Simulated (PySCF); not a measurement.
Gas-phase reaction: InF₃ + 2 InH₃ ⇌ 3 InH + 3 HF

Method: PySCF energies (xtb for GFN2) plus ideal-gas RRHO corrections (1 bar). † marks an energy on the PBE0/def2-TZVP geometry and frequencies; other levels use their own. MP2 freezes the core. All species are closed-shell singlets. In: scalar-relativistic def2 core potential, no spin-orbit coupling. InH₃, InH: computed as isolated molecules; such fragments, hydroxides, amides, oligomers or adducts are transient or little studied in the gas. MP2 isn't extrapolated to the basis-set limit; its ΔH°(298 K) is 209.5 kJ in def2-SVP and 123.0 kJ in def2-TZVPP. The harmonic model lacks anharmonicity and excited electronic states, which grow with temperature; levels with a mode under 35 cm⁻¹ are left out.

ΔH° and ΔS° at 298 K: BLYP/def2-TZVP† 90 kJ, 376 J/K; GFN2-xTB 97 kJ, 356 J/K; MP2/def2-TZVPP† 123 kJ, 376 J/K.

Task: With the heat capacities included, give log10 K (1 bar) at 600, 1000, 1400, 2000, 2500 K from BLYP/def2-TZVP†, GFN2-xTB, MP2/def2-TZVPP†.

Result: 
| T (K) | BLYP/def2-TZVP† | GFN2-xTB | MP2/def2-TZVPP† |
|---|---|---|---|
| 600 | 11.8 | 10.1 | 8.9 |
| 1000 | 14.8 | 13.3 | 13.1 |
| 1400 | 15.9 | 14.4 | 14.7 |
| 2000 | 16.6 | 15.1 | 15.7 |
| 2500 | 16.8 | 15.3 | 16.1 |
